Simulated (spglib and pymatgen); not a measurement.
**K$_{2}$CuF$_{4}$: one structure**

Space group Cmce (No. 64); a = 12.696 Å, b = 5.811 Å, c = 5.807 Å, α = 90.00°, β = 90.00°, γ = 90.00°

```json
[
 {"atom": "K", "site": "8d", "symmetry": "2..", "x": "0.3581", "y": "0.0000", "z": "0.0000"},
 {"atom": "Cu", "site": "4a", "symmetry": "2/m..", "x": "0.0000", "y": "0.0000", "z": "0.0000"},
 {"atom": "F", "site": "8f", "symmetry": "m..", "x": "0.0000", "y": "0.2319", "z": "0.2318"},
 {"atom": "F", "site": "8d", "symmetry": "2..", "x": "0.1534", "y": "0.0000", "z": "0.0000"}
]
```

Q: Treat the ions as point charges K +1, Cu +2, F -1: what are the Madelung potentials and the lattice sum per formula unit?

A: Ewald energy -53.79 eV per K2CuF4 (-5190 kJ/mol). Potentials: K (8d) -9.49 V, Cu (4a) -21.96 V, F (8f) 12.00 V, F (8d) 10.33 V (zero of potential: the cell average). This is the point-charge term alone, without repulsion, polarisation or covalency.

Coordinates from mp-8388 of the Materials Project (computed, not measured). (spglib and pymatgen; tolerance 0.01 Å.)
